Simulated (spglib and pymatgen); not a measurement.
```cif
data_Ge16La4Ni36
_chemical_formula_sum 'La4 Ni36 Ge16'
_space_group_name_H-M_alt 'I4/mcm'
_space_group_IT_number 140
_space_group_name_Hall '-I 4 2c'
_cell_length_a 7.99153
_cell_length_b 7.99153
_cell_length_c 11.80430
_cell_angle_alpha 90.000
_cell_angle_beta 90.000
_cell_angle_gamma 90.000
loop_
_atom_site_label
_atom_site_type_symbol
_atom_site_symmetry_multiplicity
_atom_site_Wyckoff_symbol
_atom_site_fract_x
_atom_site_fract_y
_atom_site_fract_z
_atom_site_occupancy
La1 La 4 a 0.00000 0.00000 0.25000 1
Ni1 Ni 16 k 0.20413 0.06806 0.00000 1
Ni2 Ni 16 l 0.37347 0.12653 0.18196 1
Ni3 Ni 4 d 0.00000 0.50000 0.00000 1
Ge1 Ge 16 l 0.17196 0.32804 0.12096 1
```

Q: Compute the powder pattern for Cu Kα radiation (λ = 1.54184 Å).

A: Simulated powder pattern, Cu Kα, λ = 1.54184 Å (kinematic, ideal powder, no thermal factors, no anomalous dispersion; the 30 strongest lines at most, above 1 %, up to 2θ = 90°):

```tsv
2θ (°)	I/Imax (%)	hkl
15.68	7.1	(110)
26.95	9.6	(202)
31.67	7.4	(220)
34.28	26	(114)
35.22	22	(222)
35.52	34	(310)
37.90	49	(204)
38.76	100	(312)
46.08	74	(215)
46.14	7.7	(006)
47.06	45	(323)
47.36	12	(314)
47.54	52	(411)
48.32	18	(330)
49.03	10	(116)
51.11	17	(420)
55.55	20	(404)
57.04	6.2	(226)
58.10	13	(334)
59.55	7.7	(316)
60.58	6.8	(424)
61.19	6.8	(512)
66.15	8.9	(440)
67.69	8.4	(514)+(208)
69.03	6.9	(336)
74.60	10	(417)
75.70	13	(525)
83.16	18	(624)+(338)
85.31	7.1	(428)
87.98	7.0	(712)+(552)
```

Structure: Materials Project mp-1194233, relaxed with DFT. (spglib and pymatgen; tolerance 0.01 Å.)
